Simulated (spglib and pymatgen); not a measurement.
```
TlBi(WO4)2
1.0
    5.50588    -5.46808     0.00000
    5.50588     5.46808     0.00000
   -4.86108     0.00000     5.77869
Tl Bi W O
2 2 4 16
Cartesian
  4.29061  -3.23196   1.44467
  1.86007   3.23196   4.33402
  4.29061   3.08192   1.44467
  1.86007  -3.08192   4.33402
  2.02522   0.05402   1.61988
  4.12546  -0.05402   4.15881
  6.55600   0.05402   1.26946
 -0.40532  -0.05402   4.50923
  3.16015  -0.70177   0.33447
  2.99054   0.70177   5.44422
  5.42107  -0.70177   2.55487
  0.72961   0.70177   3.22382
  6.76170   1.69948   2.12898
 -0.61101  -1.69948   3.64971
  1.81953   1.69948   0.76036
  4.33116  -1.69948   5.01833
  3.43665   1.16328   2.72124
  2.71403  -1.16328   3.05745
  5.14457   1.16328   0.16810
  1.00612  -1.16328   5.61059
  0.53793  -0.88911   1.08114
  5.61276   0.88911   4.69755
  8.04329  -0.88911   1.80821
 -1.89261   0.88911   3.97048
```

Task: Compute the reciprocal basis b1, b2, b3 (a_i·b_j = 2π δ_ij).

Result: rows in 1/Å:
```
 0.5706  -0.5745   0.4800
 0.5706   0.5745   0.4800
 0.0000   0.0000   1.0873
```

Zone volume 0.7129 Å⁻³.

Task: How many irreducible k-points remain of a Γ-centred 4×4×4 mesh, with time reversal?

Result: 24 of 64.

Structure: Materials Project mp-1208096, relaxed with DFT. Analysis: spglib and pymatgen, 0.01 Å.
